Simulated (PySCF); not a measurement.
Gas-phase reaction: 3 GaOH = Ga2O + GaH + 2 OH

Energies from PySCF (xtb for GFN2), thermal terms from the rigid-rotor harmonic-oscillator model, ideal gas at 1 bar. † marks an energy on the PBE0/def2-TZVP geometry and frequencies; other levels use their own. CCSD(T) freezes the core. Open shells (unrestricted): OH (multiplicity 2); the rest are closed-shell singlets. GFN2 has no spin-polarisation term. Spin-orbit splitting is ignored; it lowers the true energy and changes the entropy of OH. Ga: all electrons, no relativistic terms. GaOH, GaH: computed as isolated molecules; such fragments, hydroxides, amides, oligomers or adducts are transient or little studied in the gas. CCSD(T) isn't extrapolated to the basis-set limit. Warning, point group unlike the PBE0 one: GaOH (GFN2-xTB).

CCSD(T)/def2-TZVPP† gives ΔH°(298 K) = 626 kJ.

**Question.** What do HF/def2-TZVP†, GFN2-xTB, ωB97X-V/def2-TZVP† give?

**Answer.** HF/def2-TZVP†: 412 kJ; GFN2-xTB: 1057 kJ; ωB97X-V/def2-TZVP†: 631 kJ. For scale, ΔH°(298 K) is 626 kJ at this level, 639 kJ at ωB97M-V/def2-TZVP†, and runs from 376 to 1057 kJ over the 18 levels computed.
